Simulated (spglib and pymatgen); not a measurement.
LaMnSi structure problem

This cell was written in a non-standard basis with a shifted origin.

```xyz
6
Lattice="-1.6963 -0.8256 -5.8193 -5.6124 4.4767 4.2164 3.1950 2.1404 1.9804" Properties=species:S:1:pos:R:3 pbc="T T T"
La    -2.5330     3.5052    -1.1465
La    -6.2773     3.7451    -0.0890
Mn     1.2708     3.0762     2.6287
Mn     0.4227     2.6634    -0.2809
Si    -1.1397     3.1506     1.7131
Si    -0.3618     0.4486    -1.3458
```

**Question.** What is the symmetry of this crystal? Give space group, standard cell and sites.

**Answer.** Tetragonal, point group 4/mmm, Pearson symbol tP6; the primitive cell holds 6 atoms. Sites, in one of the equivalent choices of origin:

Space group P4/nmm, origin choice 1 (No. 129); a = 4.3257 Å, b = 4.3257 Å, c = 7.1138 Å, α = 90.00°, β = 90.00°, γ = 90.00°

| atom | site | symmetry | x | y | z |
|---|---|---|---|---|---|
| La | 2c | 4mm | 0.0000 | 0.5000 | 0.3301 |
| Mn | 2a | -4m2 | 0.0000 | 0.0000 | 0.0000 |
| Si | 2c | 4mm | 0.5000 | 0.0000 | 0.1976 |

The structure is the DFT-relaxed one (GGA, GGA+U or r2SCAN) of Materials Project entry mp-19737. Analysis: spglib and pymatgen, 0.01 Å.
